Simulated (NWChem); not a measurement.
A series in which one site is exchanged, each optimised at PBE0/def2-SVP with NWChem, gas phase unless a solvent is named. All stand in one matching conformer (torsions within 35°), which need not be the lowest. Some are not confirmed as minima by frequencies. def2 effective core potentials on In; no spin-orbit coupling.

A: C[O][Ga]([NH2])[F] (CH5FGaNO; site = Ga)
B: C[O][In]([NH2])[F] (CH₅FInNO; site = In)
C: FB(N)OC (CH5BFNO; site = B)

```
quantity                                                  A     B    C
-----------------------------------------------------  ----  ----  ---
dipole (D), PBE0/def2-SVP                              3.84  4.10  [?]
vertical ionisation energy, ΔSCF, B3LYP/def2-SVP (eV)  9.68  9.46  [?]
static polarisability, B3LYP/def2-SVPD (bohr³)         51.4  60.8  [?]
lowest singlet excitation, B3LYP/def2-SVPD, TDA (eV)   5.24  4.13  [?]
```

Q: Some entries are withheld; supply them.

A: 
- dipole (D), PBE0/def2-SVP, C: 3.52
- vertical ionisation energy, ΔSCF, B3LYP/def2-SVP (eV), C: 10.16
- static polarisability, B3LYP/def2-SVPD (bohr³), C: 40.3
- lowest singlet excitation, B3LYP/def2-SVPD, TDA (eV), C: 6.74
